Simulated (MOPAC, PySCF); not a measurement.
C₄H₁₂GaIN₂, SMILES `C[N](C)[Ga]([I])[N](C)C` (C–N–Ga–I torsion -16°, I–Ga–N–C torsion 161°), neutral singlet in the gas phase. 

Cartesian coordinates (Å):
SMILES: [N]([Ga]([I])[N](C)C)(C)C
```xyz
20

C     -2.8179     0.6353     0.7009
N     -1.6080     0.0787     0.1554
C     -1.7880    -1.2123    -0.4559
Ga    -0.0186     0.9616     0.1716
I     -0.0584     3.4210     0.6114
N      1.6019     0.1865    -0.1095
C      1.8329    -1.2290     0.0169
C      2.7881     0.9417    -0.4163
H     -3.2281     0.0081     1.5175
H     -2.6410     1.6407     1.1105
H     -3.6098     0.7248    -0.0692
H     -0.8662    -1.5583    -0.9454
H     -2.5765    -1.1821    -1.2340
H     -2.0898    -1.9870     0.2779
H      2.6204    -1.4429     0.7668
H      0.9257    -1.7577     0.3434
H      2.1640    -1.6876    -0.9369
H      3.5789     0.7876     0.3447
H      3.2184     0.6515    -1.3956
H      2.5720     2.0195    -0.4540
```
Charge 0, multiplicity 1.

All levels are single points at this geometry (PBE0-D3(BJ)/def2-SVP); Pople sets use spherical d functions. Orbital energies aren't observables, and empty levels follow the basis.

PM6 in MOPAC gives gap (eV) = 7.12.

**Question.** Estimate the gap (eV) from each of these levels: PBE0-D3(BJ)/def2-TZVP in PySCF; ωB97X-D3(BJ)/def2-TZVP in PySCF; B3LYP/6-311+G** (LANL2DZ on Ga, I) in PySCF; B3LYP/6-31G* (LANL2DZ on I) in PySCF; BP86/6-31G* (LANL2DZ on I) in PySCF; M06-2X/6-31G* (LANL2DZ on I) in PySCF; PM3 in MOPAC; PM7 in MOPAC.

**Answer.** 
```tsv
level	gap (eV)
PBE0-D3(BJ)/def2-TZVP in PySCF	5.61
ωB97X-D3(BJ)/def2-TZVP in PySCF	10.03
B3LYP/6-311+G** (LANL2DZ on Ga, I) in PySCF	5.20
B3LYP/6-31G* (LANL2DZ on I) in PySCF	5.09
BP86/6-31G* (LANL2DZ on I) in PySCF	3.38
M06-2X/6-31G* (LANL2DZ on I) in PySCF	7.67
PM3 in MOPAC	6.55
PM7 in MOPAC	8.73
```
